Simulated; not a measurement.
# The potential step between two gates: 2H-WSe2 bilayer, 2H (AA')

Two oppositely charged gates put a neutral stack in a displacement field D. The voltage between them is D/ε₀ times an electrical distance, shorter than the real one because the stack screens.

Set-up. Plane waves with PAW datasets (the program's set soft_1), PBE-D3(BJ); isolated slab, charged sheets 5 Å from the outer atoms behind model barriers, atoms held. Voltages count from the uncharged case.

```
  run  D/ε₀ (V/nm)  step in an electron's potential, upper less lower gate (eV)
run 1       −1.810                                                       −1.561
run 2        0.000                                                        0.000
run 3        0.905                                                        0.780
run 4        1.810                                                        1.561
run 5        2.714                                                        2.341
run 6        3.619                                                            ?
```

**Question.** What value belongs in the row marked “?”, and how far can the other rows tell?

A least-squares line through the 5 rows shown has slope 0.8625 and intercept −0.0001; no row lies more than 0.001 eV off it. The size of the slope, 0.862 nm, is the electrical distance; the sheets are 1.977 nm apart, and screening reaches beyond the outer atoms. At 3.619 it gives 0.8625 × 3.619 + (−0.0001) = 3.121 eV, beyond the rows fitted. Rounding and scatter of the rows alone allow about ±0.001 eV there.

The run itself gives 3.120 eV: a miss of −0.001 eV, or 0.0 % of the value. Screening stays linear to within 1 % over this range.

**Limits.** The gates are model sheets, not atoms. Spin-orbit coupling is left out, which changes the bands of elements this heavy.

Measured cost of this study's runs, whether or not they are used above (PBE-D3(BJ), WSe2, 6 atoms, cutoff 420 eV), all on 4 threads of Arm Neoverse V2, shared host:

| run | k-mesh | runs | wall time |
| --- | --- | --- | --- |
| cell relaxation | 12×12×1 | 1 | 58 s |
| SCF, bands and DOS | 24×24×1 | 3 | 78 to 81 s each |
| SCF and bands | 24×24×1 | 3 | 76 to 79 s each |

[Logs are printed without paths, hosts, clocks, repeated set-up lines and the standing remarks that a program may print on its own settings, such as how far it seeks lower states.]
